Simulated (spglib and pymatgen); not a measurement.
A powder of CeCd2 is hexagonal.

Simulated powder pattern, Cu Kα, λ = 1.54184 Å (kinematic, ideal powder, no thermal factors, no anomalous dispersion; the 18 strongest lines at most, above 1 %, up to 2θ = 90°):

| 2θ (°) | I/Imax (%) |
|---|---|
| 19.86 | 1.4 |
| 27.82 | 4.0 |
| 34.42 | 97 |
| 34.76 | 100 |
| 45.09 | 6.0 |
| 49.73 | 33 |
| 57.48 | 7.5 |
| 62.10 | 34 |
| 62.32 | 18 |
| 68.95 | 26 |
| 69.57 | 1.4 |
| 73.37 | 11 |
| 83.62 | 15 |
| 89.87 | 13 |

### Question
Assign Miller indices and find the cell.

### Answer
Centring P, a = b = 5.1615 Å, c = 3.2066 Å, α = β = 90.00°, γ = 120.00°. Lines: 19.86° (1 0 -1 0), 27.82° (0001), 34.42° (1 0 -1 1), 34.76° (1 1 -2 0), 45.09° (1 1 -2 1), 49.73° (2 0 -2 1), 57.48° (0002), 62.10° (2 1 -3 1), 62.32° (3 0 -3 0), 68.95° (1 1 -2 2), 69.57° (3 0 -3 1), 73.37° (2 2 -4 0), 83.62° (3 1 -4 1), 89.87° (3 0 -3 2). The structure behind the pattern has space group P6/mmm (No. 191); the lines alone need not fix it.

Structure: Materials Project mp-866189, relaxed with DFT. Worked out with spglib and pymatgen to 0.01 Å.
